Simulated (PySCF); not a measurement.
Gas-phase reaction: 2 SnO + 2 H₂ + O₂ → 2 Sn(OH)₂

Method: PySCF energies plus ideal-gas RRHO corrections (1 bar). † marks an energy on the PBE0/def2-TZVP geometry and frequencies. CCSD(T) freezes the core. Open shells (unrestricted): O₂ (multiplicity 3); the rest are closed-shell singlets. B3LYP is the form with VWN-RPA correlation. Sn: scalar-relativistic def2 core potential, no spin-orbit coupling. Sn(OH)₂: computed as isolated molecules; such fragments, hydroxides, amides, oligomers or adducts are transient or little studied in the gas. CCSD(T) isn't extrapolated to the basis-set limit; its ΔH°(298 K) is -712.5 kJ in def2-SVP and -791.2 kJ in def2-TZVPP. The harmonic model lacks anharmonicity and excited electronic states, which grow with temperature; levels with a mode under 35 cm⁻¹ are left out. Internal rotation in Sn(OH)₂ is treated as a harmonic vibration of one conformer, which makes the entropy rough. Warning, large T1 diagnostic: SnO (CCSD(T)/def2-SVP†).

ΔH° and ΔS° at 298 K: B3LYP/def2-TZVP† -766 kJ, -340 J/K; BLYP/def2-TZVP† -693 kJ, -340 J/K; CCSD(T)/def2-SVP† -713 kJ, -340 J/K; HF/def2-TZVP† -835 kJ, -340 J/K; PBE/def2-TZVP† -739 kJ, -340 J/K.

**Question.** With the heat capacities included, give log10 K (1 bar) at 600, 800, 1200, 1600, 1800 K from B3LYP/def2-TZVP†, BLYP/def2-TZVP†, CCSD(T)/def2-SVP†, HF/def2-TZVP†, PBE/def2-TZVP†.

**Answer.** 
| T (K) | B3LYP/def2-TZVP† | BLYP/def2-TZVP† | CCSD(T)/def2-SVP† | HF/def2-TZVP† | PBE/def2-TZVP† |
|---|---|---|---|---|---|
| 600 | 48.9 | 42.6 | 44.3 | 55.0 | 46.6 |
| 800 | 32.3 | 27.5 | 28.8 | 36.8 | 30.6 |
| 1200 | 15.8 | 12.6 | 13.4 | 18.8 | 14.6 |
| 1600 | 7.6 | 5.2 | 5.8 | 9.8 | 6.7 |
| 1800 | 4.9 | 2.7 | 3.3 | 6.9 | 4.1 |
